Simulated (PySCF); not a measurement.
Gas-phase reaction: 3 Br2 + 2 BCl3 = 2 BBr3 + 6 Cl

Energies from PySCF (xtb for GFN2), thermal terms from the rigid-rotor harmonic-oscillator model, ideal gas at 1 bar. † marks an energy on the PBE0/def2-TZVP geometry and frequencies; other levels use their own. MP2 and CCSD(T) freeze the core. 6-31G* has spherical d functions here. Open shells (unrestricted): Cl (multiplicity 2); the rest are closed-shell singlets. GFN2 has no spin-polarisation term. Spin-orbit splitting is ignored; it lowers the true energy and changes the entropy of Cl. Br: all electrons, no relativistic terms. MP2 isn't extrapolated to the basis-set limit. CCSD(T) isn't extrapolated to the basis-set limit.

```json
[
 {"level": "CCSD(T)/def2-TZVPP†", "ΔH°(298 K), kJ": "?"},
 {"level": "GFN2-xTB", "ΔH°(298 K), kJ": "?"},
 {"level": "HF/6-31G*", "ΔH°(298 K), kJ": "510"},
 {"level": "M06-2X/def2-TZVP†", "ΔH°(298 K), kJ": "?"},
 {"level": "MP2/def2-TZVPP†", "ΔH°(298 K), kJ": "1007"},
 {"level": "PBE/def2-TZVP†", "ΔH°(298 K), kJ": "1115"},
 {"level": "r2SCAN/def2-TZVP†", "ΔH°(298 K), kJ": "1049"},
 {"level": "ωB97M-V/def2-TZVP†", "ΔH°(298 K), kJ": "?"}
]
```

Problem. Complete the blanks.

Solution. 
- CCSD(T)/def2-TZVPP†, ΔH°(298 K), kJ: 952
- GFN2-xTB, ΔH°(298 K), kJ: 1107
- M06-2X/def2-TZVP†, ΔH°(298 K), kJ: 1054
- ωB97M-V/def2-TZVP†, ΔH°(298 K), kJ: 1064
